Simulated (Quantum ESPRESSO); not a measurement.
Input and output of a self-consistent single point for Sb (R-3m, 2 atoms in the cell) (Quantum ESPRESSO)

Level of theory: PBEsol, PSlibrary PAW (PBE) pseudopotentials (plane waves; Quantum ESPRESSO 7.5).

Input as run:

```fortran
&control
 calculation = 'scf'
 prefix = 'pwscf'
 outdir = './tmp'
 pseudo_dir = './'
 tprnfor = .true.
 tstress = .true.
/
&system
 ibrav = 5
 celldm(1) = 8.5577950675
 celldm(4) = 0.542563695625
 nat = 2
 ntyp = 1
 ecutwfc = 30
 ecutrho = 180
 occupations = 'smearing'
 smearing = 'fd'
 degauss = 0.0073499
 input_dft = 'pbesol'
/
&electrons
 conv_thr = 1.0e-11
/
ATOMIC_SPECIES
Sb   121.7600  Sb.pbe-n-kjpaw_psl.1.0.0.UPF
ATOMIC_POSITIONS bohr
Sb    0.0000000000    0.0000000000    5.0922393095
Sb    0.0000000000    0.0000000000   16.4059342060
K_POINTS automatic
9 9 9  0 0 0
```

Output, abridged:

```
     file Sb.pbe-n-kjpaw_psl.1.0.0.UPF: wavefunction(s)  5S renormalized
     G-vector sticks info
     --------------------
     sticks:   dense  smooth     PW     G-vecs:    dense   smooth      PW
     Sum         885     581    195                16921     9145    1731

     bravais-lattice index     =            5
     lattice parameter (alat)  =       8.5578  a.u.
     unit-cell volume          =     413.9831 (a.u.)^3
     number of atoms/cell      =            2
     number of atomic types    =            1
     number of electrons       =        10.00
     number of Kohn-Sham states=            9
     kinetic-energy cutoff     =      30.0000  Ry
     charge density cutoff     =     180.0000  Ry
     scf convergence threshold =      1.0E-11
     mixing beta               =       0.7000
     number of iterations used =            8  plain     mixing
     Exchange-correlation= PBESOL
                           (   1   4  10   8   0   0   0)

     crystal axes: (cart. coord. in units of alat)
               a(1) = (   0.478245  -0.276115   0.833692 )
               a(2) = (   0.000000   0.552230   0.833692 )
               a(3) = (  -0.478245  -0.276115   0.833692 )

     reciprocal axes: (cart. coord. in units 2 pi/alat)
               b(1) = (  1.045490 -0.603614  0.399828 )
               b(2) = (  0.000000  1.207227  0.399828 )
               b(3) = ( -1.045490 -0.603614  0.399828 )

     ./Sb.pbe-n-kjpaw_psl.1.0.0.UPF
     Pseudo is Projector augmented-wave + core cor, Zval =  5.0
     Shape of augmentation charge: PSQ
     Using radial grid of 1243 points,  6 beta functions with:
     Q(r) pseudized with 0 coefficients

     atomic species   valence    mass     pseudopotential
     Sb                5.00   121.76000     Sb( 1.00)

      6 Sym. Ops. (no inversion) found

   Cartesian axes

     site n.     atom                  positions (alat units)
         1        Sb     tau(   1) = (   0.0000000   0.0000000   0.5950410  )
         2        Sb     tau(   2) = (   0.0000000   0.0000000   1.9170749  )

     number of k points=    85  Fermi-Dirac smearing, width (Ry)=  0.0073
                       cart. coord. in units 2pi/alat
        k(    1) = (   0.0000000   0.0000000   0.0000000), wk =   0.0027435
        k(    2) = (  -0.1161655  -0.0670682   0.0444253), wk =   0.0164609
        k(    3) = (  -0.2323310  -0.1341364   0.0888506), wk =   0.0164609
   [... 82 lines left out ...]

     Dense  grid:    16921 G-vectors     FFT dimensions: (  40,  40,  40)

     Smooth grid:     9145 G-vectors     FFT dimensions: (  30,  30,  30)

     Initial potential from superposition of free atoms

     starting charge       9.9988, renormalised to      10.0000

     Self-consistent Calculation

     iteration #  1     ecut=    30.00 Ry     beta= 0.70
     Davidson diagonalization with overlap
     ethr =  1.00E-02,  avg # of iterations =  6.6

     Threshold (ethr) on eigenvalues was too large:
     Diagonalizing with lowered threshold

     Davidson diagonalization with overlap
     ethr =  6.58E-05,  avg # of iterations =  6.1

     total energy              =    -684.13679560 Ry
     estimated scf accuracy    <       0.00661787 Ry

     iteration #  2     ecut=    30.00 Ry     beta= 0.70
     Davidson diagonalization with overlap
     ethr =  6.62E-05,  avg # of iterations =  1.1

     total energy              =    -684.13681190 Ry
     estimated scf accuracy    <       0.00051093 Ry

     iteration #  3     ecut=    30.00 Ry     beta= 0.70
     Davidson diagonalization with overlap
     ethr =  5.11E-06,  avg # of iterations =  2.9

     total energy              =    -684.13683691 Ry
     estimated scf accuracy    <       0.00000104 Ry

   [... 4 blocks of this kind left out ...]

     iteration #  8     ecut=    30.00 Ry     beta= 0.70
     Davidson diagonalization with overlap
     ethr =  1.99E-12,  avg # of iterations =  4.2

     total energy              =    -684.13684828 Ry
     estimated scf accuracy    <          1.5E-11 Ry

     iteration #  9     ecut=    30.00 Ry     beta= 0.70
     Davidson diagonalization with overlap
     ethr =  1.52E-13,  avg # of iterations =  2.4

     End of self-consistent calculation

          k = 0.0000 0.0000 0.0000 (  1153 PWs)   bands (ev):

    -6.1161   1.5292   4.3821   4.7583   4.7583   8.7135   9.1944   9.1945
    11.5374

          k =-0.1162-0.0671 0.0444 (  1154 PWs)   bands (ev):

    -5.9821   0.9825   4.4375   4.7324   4.9348   8.5778   8.7983   8.8232
    11.0801

   [... 83 blocks of this kind left out ...]

     the Fermi energy is     6.3827 ev

!    total energy              =    -684.13684828 Ry
     estimated scf accuracy    <          7.3E-13 Ry
     smearing contrib. (-TS)   =      -0.00088947 Ry
     internal energy E=F+TS    =    -684.13595881 Ry

     The total energy is F=E-TS. E is the sum of the following terms:
     one-electron contribution =       8.70533991 Ry
     hartree contribution      =       0.89099618 Ry
     xc contribution           =     -24.18969450 Ry
     ewald contribution        =     -23.88103050 Ry
     one-center paw contrib.   =    -645.66156989 Ry

     convergence has been achieved in   9 iterations

     Forces acting on atoms (cartesian axes, Ry/au):

     atom    1 type  1   force =     0.00000000    0.00000000   -0.00493428
     atom    2 type  1   force =     0.00000000    0.00000000    0.00493428

     Total force =     0.006978     Total SCF correction =     0.000000

          total   stress  (Ry/bohr**3)                   (kbar)     P=      -15.78
  -0.00009583   0.00000000   0.00000000          -14.10        0.00        0.00
  -0.00000000  -0.00009583  -0.00000000           -0.00      -14.10       -0.00
   0.00000000  -0.00000000  -0.00013012            0.00       -0.00      -19.14

   JOB DONE.
```

The run converged in 9 iterations.

The starting cell has typed, rounded lattice constants, without a prior relaxation at this level. Its lattice was rescaled by up to half a per cent. One atom was moved a little off its site on purpose.
